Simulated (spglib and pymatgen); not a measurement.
```
CELL_PARAMETERS angstrom
     -3.65611     5.23245     3.70905
      3.65611    -5.23245     3.70905
      3.65611     5.23245    -3.70905
ATOMIC_POSITIONS crystal
  Tl 0.40441 0.30656 0.59785
  Tl 0.70871 0.80656 0.40215
  Sb 0.00095 0.00095 0.00000
  Sb 0.00095 0.50095 0.50000
  W  0.00522 0.50336 0.00186
  W  0.50150 0.00336 0.99814
  O  0.30855 0.75046 0.05809
  O  0.69237 0.25046 0.94191
  O  0.92218 0.74731 0.67487
  O  0.07244 0.24731 0.32513
  O  0.31963 0.75240 0.68893
  O  0.06347 0.63070 0.31107
  O  0.31963 0.13070 0.06723
  O  0.06347 0.25240 0.93277
  O  0.93404 0.74597 0.06575
  O  0.68022 0.86829 0.93425
  O  0.93404 0.36829 0.68807
  O  0.68022 0.24597 0.31193
```

Compute the reciprocal basis b1, b2, b3 (a_i·b_j = 2π δ_ij).

rows in 1/Å:
```
0.0000  0.6004  0.8470
0.8593  0.0000  0.8470
0.8593  0.6004  0.0000
```

Zone volume 0.8740 Å⁻³.

Reduce the Γ-centred 6×6×6 Monkhorst–Pack mesh by symmetry and time reversal: how many points are left?

46 of 216.

Which high-symmetry points and path would a band plot use?

Several could match; the one computed here: the path of Hinuma et al. (seekpath, lattice type oI3): Γ–X, X–F_0, Σ_0–Γ, Γ–Λ_0, G_0–X, Γ–R, R–W, W–S, S–Γ, Γ–T, T–W.

| point | k1 | k2 | k3 |
|---|---|---|---|
| Γ | 0.0000 | 0.0000 | 0.0000 |
| X | 0.5000 | -0.5000 | 0.5000 |
| F_0 | 0.3721 | -0.3721 | 0.6279 |
| Σ_0 | -0.3721 | 0.3721 | 0.3721 |
| Λ_0 | 0.3756 | 0.3756 | -0.3756 |
| G_0 | 0.6244 | -0.3756 | 0.3756 |
| R | 0.0000 | 0.5000 | 0.0000 |
| W | 0.2500 | 0.2500 | 0.2500 |
| S | 0.5000 | 0.0000 | 0.0000 |
| T | 0.0000 | 0.0000 | 0.5000 |

Structure: Materials Project mp-1216623, relaxed with DFT. (spglib and pymatgen; tolerance 0.01 Å.)
